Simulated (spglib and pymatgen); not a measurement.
YbAlB₄: a form to analyse

Space group Pbam (No. 55); a = 6.0032 Å, b = 11.6171 Å, c = 3.4759 Å, α = β = γ = 90.00°

```csv
atom,site,symmetry,x,y,z
Yb,4g,..m,0.1283,0.1504,0.0000
Al,4g,..m,0.1398,0.4087,0.0000
B,4h,..m,0.2896,0.3128,0.5000
B,4h,..m,0.3656,0.4691,0.5000
B,4h,..m,0.3863,0.0469,0.5000
B,4h,..m,0.4744,0.1925,0.5000
```

**Question.** Which reflections appear in the electron diffraction pattern down [110]?

**Answer.** one of each Friedel pair, out to 0.86 1/Å (kinematic intensities, thin crystal, no double diffraction; above 0.5 % of the strongest):

```tsv
hkl	g (1/Å)	d (Å)	I (%)
1 -1 0	0.188	5.333	1.0
001	0.288	3.476	16
1 -1 1	0.343	2.912	4.0
1 -1 -1	0.343	2.912	4.0
3 -3 0	0.563	1.778	19
002	0.575	1.738	100
1 -1 2	0.605	1.652	0.9
1 -1 -2	0.605	1.652	0.9
3 -3 1	0.632	1.583	5.3
3 -3 -1	0.632	1.583	5.3
4 -4 0	0.750	1.333	11
4 -4 1	0.803	1.245	16
4 -4 -1	0.803	1.245	16
3 -3 2	0.805	1.243	9.3
3 -3 -2	0.805	1.243	9.3
003	0.863	1.159	6.3
```

Structure: Materials Project mp-1191244, relaxed with DFT. Worked out with spglib and pymatgen to 0.01 Å.
